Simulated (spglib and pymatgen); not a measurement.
Space group Pnma (No. 62); a = 21.351 Å, b = 4.530 Å, c = 7.788 Å, α = β = γ = 90.00°

| atom | site | symmetry | x | y | z |
|---|---|---|---|---|---|
| Yb | 4c | .m. | 0.1661 | 0.2500 | 0.7881 |
| Yb | 4c | .m. | 0.0007 | 0.2500 | 0.7190 |
| Yb | 4c | .m. | 0.1672 | 0.7500 | 0.2115 |
| Ge | 4c | .m. | 0.3972 | 0.2500 | 0.0866 |
| Ge | 4c | .m. | 0.2709 | 0.2500 | 0.0833 |
| Ge | 4c | .m. | 0.0702 | 0.2500 | 0.0891 |
| Au | 4c | .m. | 0.0924 | 0.2500 | 0.4171 |
| Au | 4c | .m. | 0.4322 | 0.2500 | 0.4161 |
| Au | 4c | .m. | 0.2398 | 0.2500 | 0.4130 |

Problem. Do the factor-group analysis of the Γ-point phonons.

Solution. Point group mmm, 36 atoms in the primitive cell, 108 modes. Γ = 18Ag + 9B1g + 18B2g + 9B3g + 9Au + 18B1u + 9B2u + 18B3u. Acoustic: B1u + B2u + B3u. IR active: 17B1u + 8B2u + 17B3u. Raman active: 18Ag + 9B1g + 18B2g + 9B3g. Silent: 9Au. (Labels as in phonopy's character tables, standard setting.)

Coordinates from mp-570711 of the Materials Project (computed, not measured). Worked out with spglib and pymatgen to 0.01 Å.
